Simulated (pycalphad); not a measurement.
All values are pycalphad results on the COST 507 light-alloy database (1999) (1 atm), not direct measurements. The database dates from 1999; later assessments differ in places, in temperatures and in the compounds included. Diffusion is slow at the low end, where real alloys seldom reach equilibrium.

Molar enthalpy of Ti-0.4Al (at.%) in equilibrium (SER reference):

```csv
T (K),H (kJ/mol),phases
2100,76.93,liquid
2025,73.46,liquid
1950,69.99,liquid
1875,52.92,bcc
1800,50.21,bcc
1725,47.57,bcc
1650,45.01,bcc
1575,42.53,bcc
1500,40.10,bcc
1425,37.74,bcc
1350,35.42,bcc
1275,33.15,bcc
1200,30.92,bcc
1125,24.38,hcp
1050,21.86,hcp
975,19.38,hcp
900,16.96,hcp
825,14.60,hcp
750,12.28,hcp
675,10.02,hcp
600,7.81,hcp
525,5.65,hcp
```

Cooling from 1950 K to 1875 K, across the freezing range, releases 17.1 kJ/mol, or 357 J/g. The slope is 46 J/(mol K) in the liquid and 36 J/(mol K) just below the solidus, where it includes any heat of precipitation. Liquidus 1942 K, solidus 1942 K. Changes were sought between steps of 75 K, so a narrower field can be missed.
